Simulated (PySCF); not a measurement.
Gas-phase reaction: 2 InCl2 + 2 InH3 ⇌ 3 InH2Cl + InCl

Method: PySCF energies (xtb for GFN2) plus ideal-gas RRHO corrections (1 bar). † marks an energy on the PBE0/def2-TZVP geometry and frequencies; other levels use their own. Open shells (unrestricted): InCl2 (multiplicity 2); the rest are closed-shell singlets. GFN2 has no spin-polarisation term. In: scalar-relativistic def2 core potential, no spin-orbit coupling. InCl2, InH3, InH2Cl: computed as isolated molecules; such fragments, hydroxides, amides, oligomers or adducts are transient or little studied in the gas.

PBE/def2-SVP gives ΔH°(298 K) = -206 kJ.

What do PBE0/def2-SVP†, GFN2-xTB, LDA/def2-TZVP† give?

PBE0/def2-SVP†: -212 kJ; GFN2-xTB: -204 kJ; LDA/def2-TZVP†: -227 kJ. For scale, ΔH°(298 K) is -206 kJ at this level, -229 kJ at ωB97M-V/def2-TZVP†, and runs from -247 to -174 kJ over the 18 levels computed († marks an energy on the PBE0/def2-TZVP geometry).
